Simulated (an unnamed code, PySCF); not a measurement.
Reaction (SMILES): F[Si]F → F[Si] + F atom (the F-Si bond at the site shown breaks; other sites are not compared here)
Structures are relaxed separately at B3LYP-D3(BJ)/def2-TZVP in the unnamed code. Unstable Hartree-Fock reference: F[Si]F.

Quantity: bond dissociation energy (enthalpy at 298 K, with B3LYP-D3(BJ) rigid-rotor harmonic-oscillator terms from PySCF), in kJ/mol. Cores are frozen in the correlated levels unless marked. Open shells are spin-unrestricted. No spin-orbit coupling. Non-relativistic. Basis-set limits of correlation are two-point, X^-3; Hartree-Fock from the larger set.

| level | program | bond dissociation energy (kJ/mol) |
|---|---|---|
| HF/cc-pwCVTZ | unnamed code | 471.4 |
| BLYP-D3(BJ)/def2-TZVPD | unnamed code + dftd3 | 639.6 |

Task: Predict the CCSD(T)/CBS(aug-cc-pV(T+d)Z,aug-cc-pV(Q+d)Z) result (unnamed code).

Result: 654.7 kJ/mol
